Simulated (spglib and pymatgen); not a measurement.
# MnO2: one structure

```cif
data_Mn4O8
_chemical_formula_sum 'Mn4 O8'
_space_group_name_H-M_alt 'Pnma'
_space_group_IT_number 62
_space_group_name_Hall '-P 2ac 2n'
_cell_length_a 9.18069
_cell_length_b 2.85825
_cell_length_c 4.56161
_cell_angle_alpha 90.000
_cell_angle_beta 90.000
_cell_angle_gamma 90.000
loop_
_atom_site_label
_atom_site_type_symbol
_atom_site_symmetry_multiplicity
_atom_site_Wyckoff_symbol
_atom_site_fract_x
_atom_site_fract_y
_atom_site_fract_z
_atom_site_occupancy
Mn1 Mn 4 c 0.36557 0.25000 0.03597 1
O1 O 4 c 0.22513 0.25000 0.34002 1
O2 O 4 c 0.03075 0.25000 0.71554 1
```

Task: List the strongest reflections for Mo Kα radiation (λ = 0.71073 Å).

Result: Simulated powder pattern, Mo Kα, λ = 0.71073 Å (kinematic, ideal powder, no thermal factors, no anomalous dispersion; the 30 strongest lines at most, above 1 %, up to 2θ = 45°):

| 2θ (°) | d (Å) | I/Imax (%) | hkl |
|---|---|---|---|
| 8.88 | 4.590 | 1.9 | (200) |
| 9.98 | 4.085 | 100 | (101) |
| 12.61 | 3.236 | 6.7 | (201) |
| 16.08 | 2.541 | 36 | (301) |
| 16.84 | 2.426 | 30 | (210) |
| 17.46 | 2.342 | 27 | (111) |
| 17.81 | 2.295 | 5.7 | (400) |
| 17.93 | 2.281 | 5.2 | (002) |
| 19.10 | 2.142 | 17 | (211) |
| 19.96 | 2.050 | 2.2 | (401) |
| 21.57 | 1.899 | 20 | (311) |
| 22.41 | 1.829 | 5.7 | (302) |
| 24.69 | 1.662 | 31 | (212) |
| 25.38 | 1.618 | 17 | (402) |
| 26.68 | 1.540 | 7.0 | (312) |
| 28.11 | 1.463 | 19 | (511) |
| 28.51 | 1.443 | 2.7 | (203) |
| 28.80 | 1.429 | 9.9 | (020) |
| 30.26 | 1.362 | 3.2 | (303) |
| 30.55 | 1.349 | 21 | (610)+(121) |
| 30.70 | 1.342 | 5.1 | (013) |
| 31.04 | 1.328 | 9.7 | (113) |
| 32.75 | 1.260 | 3.7 | (701) |
| 33.15 | 1.246 | 7.2 | (321) |
| 35.64 | 1.161 | 2.8 | (612) |
| 36.60 | 1.132 | 2.0 | (104) |
| 38.75 | 1.071 | 7.2 | (422) |
| 39.48 | 1.052 | 2.4 | (114) |
| 44.16 | 0.945 | 2.4 | (721) |
| 44.42 | 0.940 | 2.7 | (911) |

Structure: Materials Project mp-19326, relaxed with DFT. By spglib and pymatgen, symprec 0.01 Å.
